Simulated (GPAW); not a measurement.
# Collinear magnetic orders of Cr3In with GPAW

Aim: find out whether Cr3In carries moments, and which collinear order costs least.

Calculated with GPAW 26.7.0; LDA; plane waves with GPAW's PAW setups, scalar-relativistic.

This is a report of a sequence of runs, with most program output left out.

## 1. The starting structure

It takes space group Pm-3m (No. 221, cubic). Conventional cell: a = 3.856 Å, b = 3.856 Å, c = 3.856 Å, α = 90.00°, β = 90.00°, γ = 90.00°. Nearest to In lie 12 Cr at 2.73 Å. Cr has 4 In at 2.73 Å and 8 Cr at 2.73 Å nearest. invented: GaNi3 (Pm-3m) with In for Ga, Cr for Ni. Farther neighbours are not listed.

The cell is a made-up one and need not be a known phase.

## 2. Run 1 (ferro +++)

Parallel moments need no larger cell; this start tests for a ferromagnetic state only.

Contents of order1.py:

```python
import json
import numpy as np
from ase import Atoms
from ase.parallel import paropen, parprint
from gpaw import GPAW

atoms = Atoms(['In', 'Cr', 'Cr', 'Cr'],
    cell=[[3.856286, 0.0, 0.0],
         [0.0, 3.856286, 0.0],
         [0.0, 0.0, 3.856286]],
    scaled_positions=[[0.0, 0.0, 0.0],
         [0.5, 0.0, 0.5],
         [0.0, 0.5, 0.5],
         [0.5, 0.5, 0.0]],
    pbc=True,
    magmoms=[0.0, 2.5, 2.5, 2.5])
atoms.calc = GPAW(mode={'name': 'pw', 'ecut': 550},
    xc='LDA',
    kpts={'size': (8, 8, 8), 'gamma': True},
    occupations={'name': 'fermi-dirac', 'width': 0.05},
    convergence={'density': 1e-05, 'energy': 1e-05},
    maxiter=200,
    symmetry={'tolerance': 1e-4},
    txt='order1.txt')
e = atoms.get_potential_energy(force_consistent=True)
res = {'free_energy': e, 'energy_sigma0': atoms.get_potential_energy(), 'fermi_energy': atoms.calc.get_fermi_level()}
res['moments'] = atoms.get_magnetic_moments().tolist()
res['total'] = atoms.get_magnetic_moment()
parprint('site moments (muB):', np.round(res['moments'], 3))
parprint(f"total moment: {res['total']:.3f} muB")
parprint(f'free energy: {e:.6f} eV')
atoms.calc.write('order1.gpw')
with paropen('results.json', 'w') as f:
    json.dump(res, f)
```

Command:

```
> OMP_NUM_THREADS=1 mpirun -n 2 gpaw python order1.py > order1.log
```

The job ended after 53 s (2 MPI ranks of Arm Neoverse V2, shared host; peak memory 0.42 GiB).

The spin moment in the augmentation sphere vanishes on all atoms.

Numbers from this step:

```yaml
final_state: non-magnetic
```

After 22 cycles the seed has died away: no moment is left.

## 3. Run 2 (antiferro q=(0,1/2,1/2) +-+-+-)

Reversing part of the moments tests the sign of the couplings between them.

This order needs a doubled cell of 8 atoms. Its mesh is chosen so that both cells sample the same points.

Contents of order2.py:

```python
import json
import numpy as np
from ase import Atoms
from ase.parallel import paropen, parprint
from gpaw import GPAW

atoms = Atoms(['In', 'In', 'Cr', 'Cr', 'Cr', 'Cr', 'Cr', 'Cr'],
    cell=[[3.856286, 0.0, 0.0],
         [0.0, 7.712572, 0.0],
         [0.0, 3.856286, 3.856286]],
    scaled_positions=[[0.0, 0.0, 0.0],
         [0.0, 0.5, 0.0],
         [0.5, 0.75, 0.5],
         [0.5, 0.25, 0.5],
         [0.0, 0.0, 0.5],
         [0.0, 0.5, 0.5],
         [0.5, 0.25, 0.0],
         [0.5, 0.75, 0.0]],
    pbc=True,
    magmoms=[0.0, 0.0, 2.5, -2.5, 2.5, -2.5, 2.5, -2.5])
atoms.calc = GPAW(mode={'name': 'pw', 'ecut': 550},
    xc='LDA',
    kpts={'size': (8, 4, 8), 'gamma': True},
    occupations={'name': 'fermi-dirac', 'width': 0.05},
    convergence={'density': 1e-05, 'energy': 1e-05},
    maxiter=200,
    symmetry={'tolerance': 1e-4},
    txt='order2.txt')
e = atoms.get_potential_energy(force_consistent=True)
res = {'free_energy': e, 'energy_sigma0': atoms.get_potential_energy(), 'fermi_energy': atoms.calc.get_fermi_level()}
res['moments'] = atoms.get_magnetic_moments().tolist()
res['total'] = atoms.get_magnetic_moment()
parprint('site moments (muB):', np.round(res['moments'], 3))
parprint(f"total moment: {res['total']:.3f} muB")
parprint(f'free energy: {e:.6f} eV')
atoms.calc.write('order2.gpw')
with paropen('results.json', 'w') as f:
    json.dump(res, f)
```

Command:

```
> OMP_NUM_THREADS=1 mpirun -n 2 gpaw python order2.py > order2.log
```

It took 6.4 min on 2 MPI ranks; peak memory 0.95 GiB.

The run was cut off at its time limit.

It was cut off while still iterating. More time helps where the residual falls; where it has stalled, the mixing must change.

## 4. Order 3, typed as antiferro q=(1/2,1/2,1/2) +-+-+-

The cell is doubled to 8 atoms to hold this order. Its mesh is chosen so that both cells sample the same points.

Contents of order3.py:

```python
import json
import numpy as np
from ase import Atoms
from ase.parallel import paropen, parprint
from gpaw import GPAW

atoms = Atoms(['In', 'In', 'Cr', 'Cr', 'Cr', 'Cr', 'Cr', 'Cr'],
    cell=[[7.712572, 0.0, 0.0],
         [3.856286, 3.856286, 0.0],
         [3.856286, 0.0, 3.856286]],
    scaled_positions=[[0.0, 0.0, 0.0],
         [0.5, 0.0, 0.0],
         [0.0, 0.0, 0.5],
         [0.5, 0.0, 0.5],
         [0.5, 0.5, 0.5],
         [0.0, 0.5, 0.5],
         [0.0, 0.5, 0.0],
         [0.5, 0.5, 0.0]],
    pbc=True,
    magmoms=[0.0, 0.0, 2.5, -2.5, 2.5, -2.5, 2.5, -2.5])
atoms.calc = GPAW(mode={'name': 'pw', 'ecut': 550},
    xc='LDA',
    kpts={'size': (4, 8, 8), 'gamma': True},
    occupations={'name': 'fermi-dirac', 'width': 0.05},
    convergence={'density': 1e-05, 'energy': 1e-05},
    maxiter=200,
    symmetry={'tolerance': 1e-4},
    txt='order3.txt')
e = atoms.get_potential_energy(force_consistent=True)
res = {'free_energy': e, 'energy_sigma0': atoms.get_potential_energy(), 'fermi_energy': atoms.calc.get_fermi_level()}
res['moments'] = atoms.get_magnetic_moments().tolist()
res['total'] = atoms.get_magnetic_moment()
parprint('site moments (muB):', np.round(res['moments'], 3))
parprint(f"total moment: {res['total']:.3f} muB")
parprint(f'free energy: {e:.6f} eV')
atoms.calc.write('order3.gpw')
with paropen('results.json', 'w') as f:
    json.dump(res, f)
```

Command:

```
> OMP_NUM_THREADS=1 mpirun -n 2 gpaw python order3.py > order3.log
```

The job ended after 7.6 min (2 MPI ranks; peak memory 0.95 GiB).

The run was cut off at its time limit.

It was cut off while still iterating. More time helps where the residual falls; where it has stalled, the mixing must change.

## 5. Run 4 (antiferro q=(0,0,1/2) +--++-)

An opposed order shows whether the pairs that it reverses prefer unlike signs.

This order needs a doubled cell of 8 atoms. Its mesh is chosen so that both cells sample the same points.

Contents of order4.py:

```python
import json
import numpy as np
from ase import Atoms
from ase.parallel import paropen, parprint
from gpaw import GPAW

atoms = Atoms(['In', 'In', 'Cr', 'Cr', 'Cr', 'Cr', 'Cr', 'Cr'],
    cell=[[3.856286, 0.0, 0.0],
         [0.0, 3.856286, 0.0],
         [0.0, 0.0, 7.712572]],
    scaled_positions=[[0.0, 0.0, 0.0],
         [0.0, 0.0, 0.5],
         [0.5, 0.0, 0.25],
         [0.5, 0.0, 0.75],
         [0.0, 0.5, 0.25],
         [0.0, 0.5, 0.75],
         [0.5, 0.5, 0.0],
         [0.5, 0.5, 0.5]],
    pbc=True,
    magmoms=[0.0, 0.0, 2.5, -2.5, -2.5, 2.5, 2.5, -2.5])
atoms.calc = GPAW(mode={'name': 'pw', 'ecut': 550},
    xc='LDA',
    kpts={'size': (8, 8, 4), 'gamma': True},
    occupations={'name': 'fermi-dirac', 'width': 0.05},
    convergence={'density': 1e-05, 'energy': 1e-05},
    maxiter=200,
    symmetry={'tolerance': 1e-4},
    txt='order4.txt')
e = atoms.get_potential_energy(force_consistent=True)
res = {'free_energy': e, 'energy_sigma0': atoms.get_potential_energy(), 'fermi_energy': atoms.calc.get_fermi_level()}
res['moments'] = atoms.get_magnetic_moments().tolist()
res['total'] = atoms.get_magnetic_moment()
parprint('site moments (muB):', np.round(res['moments'], 3))
parprint(f"total moment: {res['total']:.3f} muB")
parprint(f'free energy: {e:.6f} eV')
atoms.calc.write('order4.gpw')
with paropen('results.json', 'w') as f:
    json.dump(res, f)
```

Command:

```
> OMP_NUM_THREADS=1 mpirun -n 2 gpaw python order4.py > order4.log
```

Elapsed: 9.7 min, on 2 MPI ranks; peak memory 0.67 GiB.

The run was cut off at its time limit.

It was cut off while still iterating. More time helps where the residual falls; where it has stalled, the mixing must change.

## 6. Start 5: no spin polarisation

A run without seeds gives the energy of the state without moments.

Contents of nospin.py:

```python
import json
import numpy as np
from ase import Atoms
from ase.parallel import paropen, parprint
from gpaw import GPAW

atoms = Atoms(['In', 'Cr', 'Cr', 'Cr'],
    cell=[[3.856286, 0.0, 0.0],
         [0.0, 3.856286, 0.0],
         [0.0, 0.0, 3.856286]],
    scaled_positions=[[0.0, 0.0, 0.0],
         [0.5, 0.0, 0.5],
         [0.0, 0.5, 0.5],
         [0.5, 0.5, 0.0]],
    pbc=True)
atoms.calc = GPAW(mode={'name': 'pw', 'ecut': 550},
    xc='LDA',
    kpts={'size': (8, 8, 8), 'gamma': True},
    occupations={'name': 'fermi-dirac', 'width': 0.05},
    convergence={'density': 1e-05, 'energy': 1e-05},
    maxiter=200,
    symmetry={'tolerance': 1e-4},
    txt='nospin.txt')
e = atoms.get_potential_energy(force_consistent=True)
res = {'free_energy': e, 'energy_sigma0': atoms.get_potential_energy(), 'fermi_energy': atoms.calc.get_fermi_level()}
parprint(f'free energy: {e:.6f} eV')
atoms.calc.write('nospin.gpw')
with paropen('results.json', 'w') as f:
    json.dump(res, f)
```

Command:

```
> OMP_NUM_THREADS=1 mpirun -n 2 gpaw python nospin.py > nospin.log
```

Elapsed: 31 s, on 2 MPI ranks; peak memory 0.38 GiB; 62 s of CPU time.

Read from the output:

```
final state : non-magnetic (no spin polarisation)
```

It ends in the same state without moments as the first start; the 1.1e-5 meV between them is numerical noise.

## 7. Ranking

These are free energies at a smearing of 0.05 eV, so its entropy term is in the differences. They are divided by the number of seeded atoms, so that cells of unlike size compare. Wavevectors q in the names are fractions of the reciprocal vectors of the first run's cell.

Orders:

```
               start   final state  typed order kept  energy over the lowest (meV a seeded atom)  largest site moment (μB)  net moment (μB a primitive cell)  mesh matched  CPU time (s)
           ferro +++  non-magnetic                no                                           0                         0                                 0           yes         105.3
no spin polarisation  non-magnetic                 -                                           0                         0                                 0           yes          61.7
```

## 8. Summary of results

```yaml
lower_run: without moments
largest_site_moment: 0 μB
```

No opposed order could be compared. The parallel start holds moments up to 0 μB. 3 starts gave no converged result and are missing from the ranking; a lower order may hide there. No antiferromagnetic order was obtained, so the session says nothing on how the moments order.

[Logs and program files are shortened in this print: banners, set-up blocks, solver, clock and traceback lines can be left out without a mark of their own.]

[Logs are printed without paths, hosts, clocks, repeated set-up lines and the standing remarks that a program may print on its own settings, such as how far it seeks lower states.]

[Hosts, paths, dates, database ids (printed as entryN), source tags and the programs' standing remarks are cut or masked in the printed files.]

[Where a cell is said to come from a database of computed structures, the database is the Materials Project.]
